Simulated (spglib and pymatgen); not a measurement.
## FeNiPt₂ in P4/mmm

Space group P4/mmm (No. 123); a = b = 3.858 Å, c = 3.640 Å, α = β = γ = 90.00°

```csv
atom,site,symmetry,x,y,z
Fe,1a,4/mmm,0.0000,0.0000,0.0000
Ni,1c,4/mmm,0.5000,0.5000,0.0000
Pt,2e,mmm.,0.0000,0.5000,0.5000
```

All Ni atoms are moved by 0.15 Å along [111], the rest is kept.

Give the symmetry of the changed crystal and its independent sites.

Monoclinic, point group m (order 2, from 16), Pearson symbol mS8. Sites in one of the equivalent settings:

Space group Cm (No. 8); a = 5.4559 Å, b = 5.4559 Å, c = 3.6396 Å, α = 90.00°, β = 90.00°, γ = 90.00°

```
atom  site  symmetry       x       y       z
----  ----  --------  ------  ------  ------
Fe      2a         m  0.0000  0.0000  0.0000
Ni      2a         m  0.0229  0.5000  0.0229
Pt      4b         1  0.2500  0.2500  0.5000
```

The structure is the DFT-relaxed one (GGA, GGA+U or r2SCAN) of Materials Project entry mp-13463. (spglib and pymatgen; tolerance 0.01 Å.)
